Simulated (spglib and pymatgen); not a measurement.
This cell was written in a non-standard basis with a shifted origin.

```xyz
2
Lattice="4.8575 -1.5120 -4.1750 2.6157 -2.5242 3.9574 1.2058 -1.0681 -5.1264" Properties=species:S:1:pos:R:3 pbc="T T T"
Gd     8.2776    -4.7789    -5.2025
In     5.8489    -4.0229    -3.1150
```

Problem. Find the space group, the conventional cell and the occupied Wyckoff positions.

Solution. Cubic, point group m-3m, Pearson symbol cP2, CsCl type structure; the primitive cell holds 2 atoms. Sites, in one of the equivalent choices of origin:

Space group Pm-3m (No. 221); a = 3.800 Å, b = 3.800 Å, c = 3.800 Å, α = 90.00°, β = 90.00°, γ = 90.00°

```tsv
atom	site	symmetry	x	y	z
Gd	1a	m-3m	0.0000	0.0000	0.0000
In	1b	m-3m	0.5000	0.5000	0.5000
```

The structure is the DFT-relaxed one (GGA, GGA+U or r2SCAN) of Materials Project entry mp-21005. Analysis: spglib and pymatgen, 0.01 Å.
